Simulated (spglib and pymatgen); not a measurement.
Film: K2RbHoV2O8, P-3m1 (No. 164), a = b = 6.0161 Å, c = 7.8132 Å, α = β = 90.00°, γ = 120.00°.

Substrate: SrTiO3, Pm-3m (No. 221), a = b = c = 3.9127 Å, α = β = γ = 90.00°; face (111).

Question: Find a small coincidence cell for low-index faces of K2RbHoV2O8 on SrTiO3 (111), and its misfit.

Answer: One answer among several that fit: lattice matching after Zur and McGill, cells up to 250 Å², about 3 % in length and 1 % in angle, strain as put on the film; geometry alone, chemistry at the interface ignored.

```csv
film face,film meshes,substrate meshes,area (Å²),side 1 (Å),side 2 (Å),angle (°),strain 1 (%),strain 2 (%)
(001),none,–,–,–,–,–,–,–
(100),4,7,185.6,9.58,19.95,76.1,-2.8,+1.4
(110),none,–,–,–,–,–,–,–
(012),none,–,–,–,–,–,–,–
```

SrTiO3: Coordinates from mp-5229 of the Materials Project (computed, not measured).

Coordinates from mp-1211709 of the Materials Project (computed, not measured). (spglib and pymatgen; tolerance 0.01 Å.)
